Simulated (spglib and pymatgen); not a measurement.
**GdTlS2: a form to analyse**

An unreduced description of a crystal follows.

```xyz
8
Lattice="0.0000 2.3483 14.9739 -4.0673 0.0000 0.0000 -2.0337 -1.1741 14.9739" Properties=species:S:1:pos:R:3 pbc="T T T"
Gd    -3.2083     0.8033    27.1068
Gd    -5.2420    -0.3708    19.6198
S     -5.2420    -0.3708    13.6307
S     -3.2083     0.8034    10.6352
S     -1.1747     1.9775    18.1221
S     -3.2083     0.8034    21.1177
Tl    -1.1747    -0.3708     8.3894
Tl    -3.2083     0.8033    15.8764
```

What is the symmetry of this crystal? Give space group, standard cell and sites.

Trigonal, point group -3m, Pearson symbol hR4; the primitive cell holds 4 atoms. Sites, in one of the equivalent choices of origin:

Space group R-3m, hexagonal axes (No. 166); a = b = 4.067 Å, c = 22.461 Å, α = β = 90.00°, γ = 120.00°

```tsv
atom	site	symmetry	x	y	z
Gd	3a	-3m	0.0000	0.0000	0.0000
Tl	3b	-3m	0.0000	0.0000	0.5000
S	6c	3m	0.0000	0.0000	0.2666
```

The structure is the DFT-relaxed one (GGA, GGA+U or r2SCAN) of Materials Project entry mp-557655. Analysis: spglib and pymatgen, 0.01 Å.
